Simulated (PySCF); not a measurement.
Gas-phase reaction: 2 InHCl2 + N2 + 4 HCl → 2 InCl3.NH3 + 2 Cl

Method: PySCF energies plus ideal-gas RRHO corrections (1 bar). † marks an energy on the PBE0/def2-TZVP geometry and frequencies. MP2 freezes the core. Open shells (unrestricted): Cl (multiplicity 2); the rest are closed-shell singlets. Spin-orbit splitting is ignored; it lowers the true energy and changes the entropy of Cl. In: scalar-relativistic def2 core potential, no spin-orbit coupling. Adducts (InCl3.NH3) have no counterpoise correction, and HF, PBE, BLYP, B3LYP and PBE0 lack dispersion. InHCl2, InCl3.NH3: computed as isolated molecules; such fragments, hydroxides, amides, oligomers or adducts are transient or little studied in the gas. MP2 isn't extrapolated to the basis-set limit.

LDA/def2-TZVP† gives ΔH°(298 K) = -78 kJ.

Task: What do PBE0/def2-QZVP†, MP2/def2-TZVPP†, MP2/def2-SVP† give?

Result: PBE0/def2-QZVP†: -71 kJ; MP2/def2-TZVPP†: -63 kJ; MP2/def2-SVP†: -107 kJ. For scale, ΔH°(298 K) is -78 kJ at this level, -65 kJ at ωB97M-V/def2-TZVP†, and runs from -155 to 17 kJ over the 16 levels computed.
